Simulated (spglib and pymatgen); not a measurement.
Rb₂NiF₄ structure problem

```cif
data_F8Ni2Rb4
_chemical_formula_sum 'Rb4 Ni2 F8'
_space_group_name_H-M_alt 'I4/mmm'
_space_group_IT_number 139
_space_group_name_Hall '-I 4 2'
_cell_length_a 4.08371
_cell_length_b 4.08371
_cell_length_c 13.65754
_cell_angle_alpha 90.000
_cell_angle_beta 90.000
_cell_angle_gamma 90.000
loop_
_atom_site_label
_atom_site_type_symbol
_atom_site_symmetry_multiplicity
_atom_site_Wyckoff_symbol
_atom_site_fract_x
_atom_site_fract_y
_atom_site_fract_z
_atom_site_occupancy
Rb1 Rb 4 e 0.00000 0.00000 0.35352 1
Ni1 Ni 2 a 0.00000 0.00000 0.00000 1
F1 F 4 c 0.00000 0.50000 0.00000 1
F2 F 4 e 0.00000 0.00000 0.14617 1
```

Question: Which lines does a powder of this crystal give with Cu Kα radiation (λ = 1.54184 Å)?

Answer: Simulated powder pattern, Cu Kα, λ = 1.54184 Å (kinematic, ideal powder, no thermal factors, no anomalous dispersion; the 30 strongest lines at most, above 1 %, up to 2θ = 90°):

```json
[
 {"2θ (°)": "12.96", "d (Å)": "6.829", "I/Imax (%)": "13", "hkl": "(002)"},
 {"2θ (°)": "26.10", "d (Å)": "3.414", "I/Imax (%)": "5.7", "hkl": "(004)"},
 {"2θ (°)": "29.38", "d (Å)": "3.040", "I/Imax (%)": "100", "hkl": "(103)"},
 {"2θ (°)": "30.97", "d (Å)": "2.888", "I/Imax (%)": "70", "hkl": "(110)"},
 {"2θ (°)": "39.59", "d (Å)": "2.276", "I/Imax (%)": "21", "hkl": "(006)"},
 {"2θ (°)": "39.70", "d (Å)": "2.270", "I/Imax (%)": "7.8", "hkl": "(105)"},
 {"2θ (°)": "40.93", "d (Å)": "2.205", "I/Imax (%)": "27", "hkl": "(114)"},
 {"2θ (°)": "44.37", "d (Å)": "2.042", "I/Imax (%)": "44", "hkl": "(200)"},
 {"2θ (°)": "51.09", "d (Å)": "1.788", "I/Imax (%)": "19", "hkl": "(116)"},
 {"2θ (°)": "51.94", "d (Å)": "1.760", "I/Imax (%)": "2.8", "hkl": "(107)"},
 {"2θ (°)": "52.20", "d (Å)": "1.752", "I/Imax (%)": "3.4", "hkl": "(204)"},
 {"2θ (°)": "53.69", "d (Å)": "1.707", "I/Imax (%)": "4.9", "hkl": "(008)"},
 {"2θ (°)": "54.11", "d (Å)": "1.695", "I/Imax (%)": "36", "hkl": "(213)"},
 {"2θ (°)": "60.96", "d (Å)": "1.520", "I/Imax (%)": "20", "hkl": "(206)"},
 {"2θ (°)": "61.03", "d (Å)": "1.518", "I/Imax (%)": "4.2", "hkl": "(215)"},
 {"2θ (°)": "63.28", "d (Å)": "1.470", "I/Imax (%)": "4.9", "hkl": "(118)"},
 {"2θ (°)": "64.55", "d (Å)": "1.444", "I/Imax (%)": "13", "hkl": "(220)"},
 {"2θ (°)": "65.63", "d (Å)": "1.422", "I/Imax (%)": "4.0", "hkl": "(109)"},
 {"2θ (°)": "70.65", "d (Å)": "1.333", "I/Imax (%)": "2.6", "hkl": "(217)"},
 {"2θ (°)": "72.12", "d (Å)": "1.310", "I/Imax (%)": "7.3", "hkl": "(208)"},
 {"2θ (°)": "72.47", "d (Å)": "1.304", "I/Imax (%)": "7.6", "hkl": "(303)"},
 {"2θ (°)": "73.31", "d (Å)": "1.291", "I/Imax (%)": "11", "hkl": "(310)"},
 {"2θ (°)": "77.28", "d (Å)": "1.235", "I/Imax (%)": "4.6", "hkl": "(1 1 10)"},
 {"2θ (°)": "78.44", "d (Å)": "1.219", "I/Imax (%)": "9.1", "hkl": "(226)"},
 {"2θ (°)": "79.32", "d (Å)": "1.208", "I/Imax (%)": "6.4", "hkl": "(314)"},
 {"2θ (°)": "80.93", "d (Å)": "1.188", "I/Imax (%)": "4.4", "hkl": "(1 0 11)"},
 {"2θ (°)": "82.68", "d (Å)": "1.167", "I/Imax (%)": "4.2", "hkl": "(219)"},
 {"2θ (°)": "86.68", "d (Å)": "1.123", "I/Imax (%)": "8.2", "hkl": "(316)"},
 {"2θ (°)": "88.74", "d (Å)": "1.102", "I/Imax (%)": "4.1", "hkl": "(228)"},
 {"2θ (°)": "89.08", "d (Å)": "1.099", "I/Imax (%)": "9.4", "hkl": "(323)"}
]
```

Coordinates from mp-561317 of the Materials Project (computed, not measured). (spglib and pymatgen; tolerance 0.01 Å.)
